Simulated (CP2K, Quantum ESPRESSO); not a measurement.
A CP2K input for a self-consistent single point of PbO (P1, 8 atoms in the cell) (DFT LDA (Pade form), GPW, DZVP-MOLOPT-SR-GTH basis, GTH-PADE potentials (GTH_POTENTIALS)):

```
&GLOBAL
  PROJECT bulk
  RUN_TYPE ENERGY_FORCE
  PRINT_LEVEL LOW
&END GLOBAL
&FORCE_EVAL
  METHOD Quickstep
  STRESS_TENSOR ANALYTICAL
  &DFT
    BASIS_SET_FILE_NAME BASIS_MOLOPT
    POTENTIAL_FILE_NAME GTH_POTENTIALS
    &QS
      METHOD GPW
      EPS_DEFAULT 1E-11
    &END QS
    &MGRID
      CUTOFF 450
      REL_CUTOFF 40
      NGRIDS 4
    &END MGRID
    &SCF
      SCF_GUESS ATOMIC
      EPS_SCF 1E-6
      MAX_SCF 100
      ADDED_MOS 8
      &DIAGONALIZATION
        ALGORITHM STANDARD
      &END DIAGONALIZATION
      &MIXING
        METHOD BROYDEN_MIXING
        ALPHA 0.4
        NBUFFER 10
        BETA 1
      &END MIXING
      &SMEAR ON
        METHOD FERMI_DIRAC
        ELECTRONIC_TEMPERATURE [K] 116.05
      &END SMEAR
    &END SCF
    &KPOINTS
      SCHEME MONKHORST-PACK 3 3 3
    &END KPOINTS
    &XC
      &XC_FUNCTIONAL PADE
      &END XC_FUNCTIONAL
    &END XC
    &PRINT
      &MO
        EIGENVALUES T
        OCCUPATION_NUMBERS T
        NDIGITS 8
        FILENAME mo
        &EACH
          QS_SCF 0
        &END EACH
        ADD_LAST NUMERIC
      &END MO
      &MULLIKEN OFF
      &END MULLIKEN
    &END PRINT
  &END DFT
  &SUBSYS
    &CELL
      A 5.79079000 0.00000000 0.00000000
      B 0.00000000 5.95512000 0.00000000
      C 0.00000000 0.00000000 5.45170000
      PERIODIC XYZ
    &END CELL
    &COORD
      SCALED
      Pb       0.48740300     0.26743400     0.75707000
      Pb       0.51923300     0.71735400     0.25781500
      Pb       0.01842300     0.27366700     0.24348900
      Pb       0.96934900     0.72986100     0.74024000
      O        0.11506900     0.37563600     0.87730300
      O        0.88907300     0.61646300     0.35698900
      O        0.38629500     0.39547700     0.37110900
      O        0.61515500     0.62410700     0.87410400
    &END COORD
    &KIND Pb
      BASIS_SET DZVP-MOLOPT-SR-GTH
      POTENTIAL GTH-PADE-q4
    &END KIND
    &KIND O
      BASIS_SET DZVP-MOLOPT-SR-GTH
      POTENTIAL GTH-PADE-q6
    &END KIND
  &END SUBSYS
  &PRINT
    &FORCES ON
    &END FORCES
    &STRESS_TENSOR ON
    &END STRESS_TENSOR
  &END PRINT
&END FORCE_EVAL
```

Write the same calculation as an input for Quantum ESPRESSO.

This is the input that was run; spellings and numerical settings could be chosen otherwise.

```fortran
&control
    calculation = 'scf'
    prefix = 'run'
    outdir = './work'
    pseudo_dir = './'
    tprnfor = .true.
    tstress = .true.
/
&system
    ibrav = 0
    nat = 8
    ntyp = 2
    ecutwfc = 40
    ecutrho = 200
    occupations = 'smearing'
    smearing = 'fermi-dirac'
    degauss = 0.000734986
/
&electrons
    conv_thr = 1.0d-10
    mixing_beta = 0.7
/
ATOMIC_SPECIES
Pb   207.2000  pb_lda_v1.uspp.F.UPF
O     15.9990  o_lda_v1.2.uspp.F.UPF
CELL_PARAMETERS angstrom
   5.7907900000     0.0000000000     0.0000000000
   0.0000000000     5.9551200000     0.0000000000
   0.0000000000     0.0000000000     5.4517000000
ATOMIC_POSITIONS angstrom
Pb    2.8224484184    1.5926015621    4.1273185190
Pb    3.0067692641    4.2719291525    1.4055300355
Pb    0.1066837242    1.6297198250    1.3274289813
Pb    5.6132964957    4.3464098383    4.0355664080
O     0.6663404145    2.2369574563    4.7827927651
O     5.1484350377    3.6711111406    1.9461969313
O     2.2369532230    2.3551129922    2.0231749353
O     3.5622334224    3.7166320778    4.7653527768
K_POINTS automatic
3 3 3  0 0 0
```

Basis, cutoffs, solver keys and any potentials are the target program's own. This input uses DFT, LDA (PZ), plane waves, GBRV 1.5 ultrasoft (LDA) pseudopotentials. LDA parametrisations can differ slightly between programs.

The starting cell comes from a database of computed structures (which also holds hypothetical and non-ambient phases and stackings), without a prior relaxation at this level. Its atoms were displaced at random from the sites of space group no. 29.
